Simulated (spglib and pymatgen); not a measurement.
Sm2InAu2: a form to analyse

A powder of Sm2InAu2 is tetragonal.

Simulated powder pattern, Co Kα, λ = 1.79026 Å (kinematic, ideal powder, no thermal factors, no anomalous dispersion; the 18 strongest lines at most, above 1 %, up to 2θ = 90°):

```json
[
 {"2θ (°)": "18.14", "I/Imax (%)": "13"},
 {"2θ (°)": "27.23", "I/Imax (%)": "6.1"},
 {"2θ (°)": "36.76", "I/Imax (%)": "5.7"},
 {"2θ (°)": "37.84", "I/Imax (%)": "18"},
 {"2θ (°)": "40.10", "I/Imax (%)": "100"},
 {"2θ (°)": "41.29", "I/Imax (%)": "38"},
 {"2θ (°)": "47.40", "I/Imax (%)": "11"},
 {"2θ (°)": "50.16", "I/Imax (%)": "6.9"},
 {"2θ (°)": "52.97", "I/Imax (%)": "6.9"},
 {"2θ (°)": "55.52", "I/Imax (%)": "9.5"},
 {"2θ (°)": "56.16", "I/Imax (%)": "13"},
 {"2θ (°)": "56.46", "I/Imax (%)": "5.7"},
 {"2θ (°)": "62.18", "I/Imax (%)": "7.5"},
 {"2θ (°)": "72.05", "I/Imax (%)": "16"},
 {"2θ (°)": "75.94", "I/Imax (%)": "10"},
 {"2θ (°)": "76.49", "I/Imax (%)": "6.0"},
 {"2θ (°)": "80.31", "I/Imax (%)": "13"},
 {"2θ (°)": "84.62", "I/Imax (%)": "5.8"}
]
```

Task: Assign Miller indices and find the cell.

Result: Centring P, a = b = 8.029 Å, c = 3.803 Å, α = β = γ = 90.00°. Lines: 18.14° (110), 27.23° (001), 36.76° (220), 37.84° (201), 40.10° (211), 41.29° (310), 47.40° (320), 50.16° (311), 52.97° (400), 55.52° (321), 56.16° (002), 56.46° (330), 62.18° (411), 72.05° (312), 75.94° (511), 76.49° (322), 80.31° (521), 84.62° (441). The structure behind the pattern has space group P4/mbm (No. 127); the lines alone need not fix it.

Structure: Materials Project mp-1205925, relaxed with DFT. By spglib and pymatgen, symprec 0.01 Å.
